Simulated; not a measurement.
# P on Cu(110): change of the work function, part 2 of 2

Wanted: Δφ(θ) for P/Cu(110), starting from the hollow site.

Plane-wave DFT, PBE, built-in PAW.

So far, work function, upper face (eV): step 2 (the clean slab) 4.43; step 3 (37 atoms, coverage 0.111 ML, cell 3x3) 4.64; step 4 (17 atoms, coverage 0.25 ML, cell 2x2) 4.91.

### 5. The covered slab, k-mesh 6×6×1, coverage 0.5 ML

System of this step: Cu8P (P/Cu(110)). The cell holds 18 atoms: 16 Cu and 2 P. Cell: a = 7.220 Å, b = 5.105 Å, c = 22.878 Å, α = 90.0°, β = 90.0°, γ = 90.0°. Vacuum lies along c.

input.yaml reads:

```yaml
crystal:
  lattice:
    - [7.22, 0.0, 0.0]
    - [0.0, 5.1053109602, 0.0]
    - [0.0, 0.0, 22.8780594899]
  atoms:
    - { symbol: Cu, position: [0.25, 0.25, 0.3933900077] }
    - { symbol: Cu, position: [0.0, 0.0, 0.4491782944] }
    - { symbol: Cu, position: [0.25, 0.25, 0.5082902979] }
    - { symbol: Cu, position: [0.0, 0.0, 0.5592712463] }
    - { symbol: Cu, position: [0.25, 0.75, 0.3933900077] }
    - { symbol: Cu, position: [0.0, 0.5, 0.4491782944] }
    - { symbol: Cu, position: [0.25, 0.75, 0.5082902979] }
    - { symbol: Cu, position: [0.0, 0.5, 0.5592712463] }
    - { symbol: Cu, position: [0.75, 0.25, 0.3933900077] }
    - { symbol: Cu, position: [0.5, 0.0, 0.4491782944] }
    - { symbol: Cu, position: [0.75, 0.25, 0.5082902979] }
    - { symbol: Cu, position: [0.5, 0.0, 0.5592712463] }
    - { symbol: Cu, position: [0.75, 0.75, 0.3933900077] }
    - { symbol: Cu, position: [0.5, 0.5, 0.4491782944] }
    - { symbol: Cu, position: [0.75, 0.75, 0.5082902979] }
    - { symbol: Cu, position: [0.5, 0.5, 0.5592712463] }
    - { symbol: P, position: [0.25, 0.25, 0.6066099923] }
    - { symbol: P, position: [0.75, 0.25, 0.6066099923] }
kpoints:
  mp_grid: { grid: [6, 6, 1] }
hamiltonian:
  xc: pbe
scf:
  occupations: { method: fermi_dirac, width: 0.1 }
  convergence: { dr2_threshold: 1.0e-08 }
efield:
  axis: 3
  dipole_correction: true
  ramp_position: 0.97
  ramp_width: 0.06
relax:
  f_tol: 0.02
  max_steps: 60
  constraints: [{ sites: [0, 1, 4, 5, 8, 9, 12, 13] }]
output:
  dos: { projected: true, e_range: [-8, 4] }
  write_potential: true
  write_density: true
  volumetric_format: npy
  elf: true
```

Started as:

```bash
> dft run input.yaml --threads 4 --pin off --max-ram 16384MiB --backend cpu --events-out ev --progress --plain --runs-dir out
```

The job ended after 8.7 min (4 threads of Arm Neoverse V1, shared host; peak memory 4.5 GiB; 34 min of CPU time).

Relaxation path:

```csv
step,energy less that of the first step (eV),largest force component (eV/Å)
1,0.0000,0.9910
2,-0.1507,0.7537
3,-0.3215,0.1202
4,-0.3253,0.1312
5,-0.3303,0.0115
```

Forces are held to the 8 operations that the run works with; a distortion that breaks them can't arise in this run.

The atoms that moved most (Å):

```csv
atom,dx,dy,dz,length
Cu3,0.000,0.000,-0.147,0.147
Cu11,0.000,0.000,-0.147,0.147
Cu12,0.000,0.007,0.115,0.116
Cu4,0.000,0.007,0.115,0.116
Cu8,0.000,-0.007,0.115,0.116
Cu16,0.000,-0.007,0.115,0.116
P18,0.000,0.000,-0.101,0.101
P17,0.000,0.000,-0.101,0.101
```

The relaxed structure:

```xyz
18
Lattice="7.2200 0.0000 0.0000 0.0000 5.1053 0.0000 0.0000 0.0000 22.8781" Properties=species:S:1:pos:R:3
Cu    1.8050    1.2763    9.0000
Cu    0.0000    0.0000   10.2763
Cu    1.8050    1.2763   11.4812
Cu    0.0000    0.0073   12.9103
Cu    1.8050    3.8290    9.0000
Cu    0.0000    2.5527   10.2763
Cu    1.8050    3.8290   11.6640
Cu    0.0000    2.5454   12.9103
Cu    5.4150    1.2763    9.0000
Cu    3.6100    0.0000   10.2763
Cu    5.4150    1.2763   11.4812
Cu    3.6100    0.0073   12.9103
Cu    5.4150    3.8290    9.0000
Cu    3.6100    2.5527   10.2763
Cu    5.4150    3.8290   11.6640
Cu    3.6100    2.5454   12.9103
P     1.8050    1.2763   13.7772
P     5.4150    1.2763   13.7772
```

The relaxation took 5 steps and lowered the energy by 0.33 eV; the largest force on the free atoms ends at 0.012 eV/Å.

The covered face has 5.20 eV, +0.77 eV against the clean one; the bare back face has moved by -0.10 eV, a measure of how thin the slab is.

### 6. Adsorbate added, k-mesh 12×12×1, coverage 1 ML

System of this step: Cu4P (P/Cu(110)). The cell holds 5 atoms: 4 Cu and 1 P. Its edges and angles: a = 3.610 Å, b = 2.553 Å, c = 22.878 Å, α = 90.0°, β = 90.0°, γ = 90.0°. Vacuum lies along c.

input.yaml, the sections that differ from step 5:

```yaml
crystal:
  lattice:
    - [3.61, 0.0, 0.0]
    - [0.0, 2.5526554801, 0.0]
    - [0.0, 0.0, 22.8780594899]
  atoms:
    - { symbol: Cu, position: [0.5, 0.5, 0.3933900077] }
    - { symbol: Cu, position: [0.0, 0.0, 0.4491782944] }
    - { symbol: Cu, position: [0.5, 0.5, 0.5082902979] }
    - { symbol: Cu, position: [0.0, 0.0, 0.5592712463] }
    - { symbol: P, position: [0.5, 0.5, 0.6066099923] }
kpoints:
  mp_grid: { grid: [12, 12, 1] }
relax:
  f_tol: 0.02
  max_steps: 60
  constraints: [{ sites: [0, 1] }]
output:
  write_potential: true
  write_density: true
  volumetric_format: npy
# hamiltonian, scf, efield: as in step 5
```

The job ended after 63 s (4 threads; peak memory 0.73 GiB).

Step by step:

```csv
step,energy less that of the first step (eV),largest force component (eV/Å)
1,0.0000,1.2061
2,-0.0602,0.8242
3,-0.1198,0.1114
4,-0.1219,0.0278
5,-0.1220,0.0006
```

Forces are held to the 4 operations that the run works with; a distortion that breaks them can't arise in this run.

The atoms that moved most (Å):

```csv
atom,dx,dy,dz,length
Cu4,0.000,0.000,0.172,0.172
P5,0.000,0.000,0.133,0.133
Cu3,0.000,0.000,-0.049,0.049
```

Final coordinates:

```cif
data_structure
_symmetry_space_group_name_H-M 'P 1'
_symmetry_Int_Tables_number 1
_cell_length_a 3.6100
_cell_length_b 2.5527
_cell_length_c 22.8781
_cell_angle_alpha 90.000
_cell_angle_beta 90.000
_cell_angle_gamma 90.000
_cell_volume 210.82
loop_
_atom_site_label
_atom_site_type_symbol
_atom_site_fract_x
_atom_site_fract_y
_atom_site_fract_z
_atom_site_occupancy
Cu1 Cu 0.50000 0.50000 0.39339 1
Cu2 Cu 0.00000 0.00000 0.44918 1
Cu3 Cu 0.50000 0.50000 0.50614 1
Cu4 Cu 0.00000 0.00000 0.56678 1
P5 P 0.50000 0.50000 0.61244 1
```

The relaxation took 5 steps and lowered the energy by 0.12 eV; the largest force on the free atoms ends at 6.4e-4 eV/Å.

The covered face has 4.97 eV, +0.53 eV against the clean one; the bare back face has moved by +0.13 eV, a measure of how thin the slab is.

### 7. Work function against coverage

This step: plane-wave DFT, PBE, built-in PAW; work function against coverage.

The runs are now put side by side.

Numbers from this step:

```
work function of the clean face     : 4.434 eV
largest change of the work function : 0.7677 eV
```

Table of work function of the covered face by coverage:

```csv
coverage (adsorbates/nm²),work function of the covered face (eV)
0.00,4.43
1.21,4.64
2.71,4.91
5.43,5.20
10.85,4.97
```

The dipole per adsorbate comes from the change of the cell's dipole. Coverage, by row:

```csv
coverage (1/nm²),coverage (ML),work function (eV),change (eV),"dipole per adsorbate, positive end outwards (debye)",mean height of the added atoms over the highest substrate atom (Å)
1.206,0.1111,4.645,0.2108,-0.597,0.928
2.713,0.25,4.914,0.4798,-0.575,0.9087
5.426,0.5,5.202,0.7677,-0.423,0.8669
10.85,1,4.967,0.5326,-0.1,1.045
```

### 8. Results

```json
{"work function of the clean face": "4.43 eV", "work function at 0.11 ML": "4.64 eV", "work function at 0.25 ML": "4.91 eV", "work function at 0.5 ML": "5.20 eV", "work function at 1 ML": "4.97 eV", "dipole per adsorbate at 0.11 ML, positive end outwards": "-0.60 D"}
```

What this shows: P raises the work function of Cu(110) at the lowest coverage, by 0.21 eV: the adsorbate layer has its negative end outwards. The dipole per adsorbate falls from 0.60 to 0.10 D as the layer fills. Neighbouring dipoles depolarise each other, and heights and bonding change with coverage too. The slab has 4 layers, at the tabulated experimental lattice constant, one starting site was run, and quantum-size effects of a slab this thin can reach one or two tenths of an eV.

[Logs are printed without paths, hosts, clocks, repeated set-up lines and the standing remarks that a program may print on its own settings, such as how far it seeks lower states.]

[Hosts, paths, dates, database ids (printed as entryN), source tags and the programs' standing remarks are cut or masked in the printed files.]

[Maps of the electrostatic potential energy from the program leave out the sawtooth potential of an applied field or a dipole correction, so their vacuum need not be flat; planar profiles and work functions include it.]
